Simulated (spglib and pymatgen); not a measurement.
Space group P6₃/mmc (No. 194); a = b = 4.9515 Å, c = 19.8864 Å, α = β = 90.00°, γ = 120.00°

```json
[
 {"atom": "La", "site": "2d", "symmetry": "-6m2", "x": "0.6667", "y": "0.3333", "z": "0.2500"},
 {"atom": "La", "site": "2a", "symmetry": "-3m.", "x": "0.0000", "y": "0.0000", "z": "0.0000"},
 {"atom": "In", "site": "4f", "symmetry": "3m.", "x": "0.6667", "y": "0.3333", "z": "0.0850"},
 {"atom": "Ni", "site": "4f", "symmetry": "3m.", "x": "0.3333", "y": "0.6667", "z": "0.0475"},
 {"atom": "Ni", "site": "2b", "symmetry": "-6m2", "x": "0.0000", "y": "0.0000", "z": "0.2500"},
 {"atom": "Ni", "site": "2c", "symmetry": "-6m2", "x": "0.3333", "y": "0.6667", "z": "0.2500"},
 {"atom": "Ni", "site": "12k", "symmetry": ".m.", "x": "0.1656", "y": "0.3312", "z": "0.1478"}
]
```

**Question.** Do the factor-group analysis of the Γ-point phonons.

**Answer.** Point group 6/mmm, 28 atoms in the primitive cell, 84 modes. Γ = 4A1g + A2g + 7B1g + B2g + 5E1g + 8E2g + A1u + 8A2u + B1u + 5B2u + 9E1u + 6E2u. Acoustic: A2u + E1u. IR active: 7A2u + 8E1u. Raman active: 4A1g + 5E1g + 8E2g. Silent: A2g + 7B1g + B2g + A1u + B1u + 5B2u + 6E2u. (Labels as in phonopy's character tables, standard setting.)

Coordinates from mp-1212410 of the Materials Project (computed, not measured). By spglib and pymatgen, symprec 0.01 Å.
